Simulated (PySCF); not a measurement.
Gas-phase reaction: 4 C₂H₅ → 5 CH₄ + 3 C

Computed with PySCF and rigid-rotor harmonic-oscillator thermochemistry at 1 bar. Table values come from the NASA 1993 polynomials. † marks an energy on the PBE0/def2-TZVP geometry and frequencies; other levels use their own. 6-31G* has spherical d functions here. Open shells (unrestricted): C₂H₅ (multiplicity 2), C (multiplicity 3); the rest are closed-shell singlets. Spin-orbit splitting is ignored; it lowers the true energy and changes the entropy of C. B3LYP is the form with VWN-RPA correlation. The table's entry may be an old estimate for C₂H₅ (not checked at source).

```csv
level,"ΔH°(298 K), kJ"
table,1302.4
B3LYP/6-31G*,(withheld)
BLYP/def2-TZVP†,1295.3
HF/6-31G*,953.5
HF/def2-TZVP†,(withheld)
PBE/def2-SVP,1488.0
PBE0/def2-SVP†,1452.3
LDA/def2-TZVP†,1645.9
ωB97M-V/def2-TZVP†,(withheld)
ωB97X-V/def2-TZVP†,(withheld)
```

Fill in the missing entries.


- B3LYP/6-31G*, ΔH°(298 K), kJ: 1305.3
- HF/def2-TZVP†, ΔH°(298 K), kJ: 954.3
- ωB97M-V/def2-TZVP†, ΔH°(298 K), kJ: 1311.1
- ωB97X-V/def2-TZVP†, ΔH°(298 K), kJ: 1320.8
